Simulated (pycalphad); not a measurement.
# Phase fractions of W-25.74Al (at.%)

Source of the numbers: pycalphad with the COST 507 light-alloy database (1999); pressure 1 atm. No gas phase is included, though pure Al would boil below 3050 K. These are 1990s assessments: newer ones move some temperatures and phases. Amounts are mole fractions of atoms. Kinetics are ignored, which matters at the lower temperatures.

```
T (K)    bcc  liquid   AL2W   AL4W
-----  -----  ------  -----  -----
3050   0.586   0.414      -      -
2950   0.611   0.389      -      -
2850   0.632   0.368      -      -
2750   0.649   0.351      -      -
2650   0.664   0.336      -      -
2550   0.677   0.323      -      -
2450   0.689   0.311      -      -
2350   0.701   0.299      -      -
2250   0.713   0.287      -      -
2150   0.726   0.274      -      -
2050   0.739   0.261      -      -
1950   0.755   0.245      -      -
1850   0.731       -  0.269      -
1750   0.749       -  0.251      -
1650   0.777       -  0.223      -
1550   0.842       -      -  0.158
1450   0.820       -      -  0.180
1350   0.801       -      -  0.199
1250   0.785       -      -  0.215
1150   0.771       -      -  0.229
1050   0.757       -      -  0.243
950    0.745       -      -  0.255
850    0.734       -      -  0.266
750    0.723       -      -  0.277
650    0.713       -      -  0.287
550    0.703       -      -  0.297
```

Database names, with the compositions (at.%) that they take in these runs: AL2W: Al 67 W 33; AL4W: Al 80 W 20.
